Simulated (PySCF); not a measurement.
Gas-phase reaction: BCl3.NH3 + 3 BH → 3 BH2Cl + B + N

Method: PySCF energies (xtb for GFN2) plus ideal-gas RRHO corrections (1 bar). † marks an energy on the PBE0/def2-TZVP geometry and frequencies; other levels use their own. CCSD(T) freezes the core. 6-31G* has spherical d functions here. Open shells (unrestricted): B (multiplicity 2, electronic degeneracy 6), N (multiplicity 4); the rest are closed-shell singlets. GFN2 has no spin-polarisation term. Spin-orbit splitting is ignored; it lowers the true energy and changes the entropy of B. B3LYP is the form with VWN-RPA correlation. Adducts (BCl3.NH3) have no counterpoise correction, and HF, PBE, BLYP, B3LYP and PBE0 lack dispersion. BCl3.NH3, BH2Cl: computed as isolated molecules; such fragments, hydroxides, amides, oligomers or adducts are transient or little studied in the gas. CCSD(T) isn't extrapolated to the basis-set limit; its ΔH°(298 K) is -34.4 kJ in def2-SVP and 2.5 kJ in def2-TZVPP. The harmonic model lacks anharmonicity and excited electronic states, which grow with temperature; levels with a mode under 35 cm⁻¹ are left out. Internal rotation in BCl3.NH3 is treated as a harmonic vibration of one conformer, which makes the entropy rough.

ΔH° and ΔS° at 298 K: B3LYP/6-31G* -81 kJ, 164 J/K; B3LYP/def2-TZVP† -49 kJ, 164 J/K; BLYP/def2-TZVP† -39 kJ, 164 J/K; CCSD(T)/def2-TZVPP† 2 kJ, 164 J/K; GFN2-xTB 207 kJ, 149 J/K.

Task: With the heat capacities included, give log10 K (1 bar) at 1000, 1200, 1400, 1600, 2000 K from B3LYP/6-31G*, B3LYP/def2-TZVP†, BLYP/def2-TZVP†, CCSD(T)/def2-TZVPP†, GFN2-xTB.

Result: 
```tsv
T (K)	B3LYP/6-31G*	B3LYP/def2-TZVP†	BLYP/def2-TZVP†	CCSD(T)/def2-TZVPP†	GFN2-xTB
1000	12.4	10.7	10.2	8.0	-3.5
1200	11.6	10.2	9.8	8.0	-1.7
1400	11.1	9.9	9.5	8.0	-0.5
1600	10.7	9.6	9.3	7.9	0.4
2000	10.1	9.2	9.0	7.9	1.7
```
